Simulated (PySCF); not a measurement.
Gas-phase reaction: 3 CH₃SiH + 3 C₄H₁₀ (isobutane) ⇌ 3 SiH₄ + 5 C₃H₆ (cyclic)

Energies from PySCF, thermal terms from the rigid-rotor harmonic-oscillator model, ideal gas at 1 bar. † marks an energy on the PBE0/def2-TZVP geometry and frequencies; other levels use their own. MP2 freezes the core. 6-31G* has spherical d functions here. All species are closed-shell singlets. B3LYP is the form with VWN-RPA correlation. CH₃SiH: computed as isolated molecules; such fragments, hydroxides, amides, oligomers or adducts are transient or little studied in the gas. MP2 isn't extrapolated to the basis-set limit.

```csv
level,"ΔH°(298 K), kJ"
B3LYP/6-31G*,138
B3LYP/def2-TZVP†,…
HF/def2-TZVP†,72
MP2/def2-SVP†,85
MP2/def2-TZVPP†,…
PBE/def2-TZVP†,…
PBE0/def2-SVP†,80
PBE0/def2-TZVP,77
r2SCAN/def2-TZVP†,74
LDA/def2-TZVP†,…
ωB97M-V/def2-TZVP†,131
```

Problem. Fill in the missing entries.

Solution. 
- B3LYP/def2-TZVP†, ΔH°(298 K), kJ: 97
- MP2/def2-TZVPP†, ΔH°(298 K), kJ: 92
- PBE/def2-TZVP†, ΔH°(298 K), kJ: 84
- LDA/def2-TZVP†, ΔH°(298 K), kJ: 116
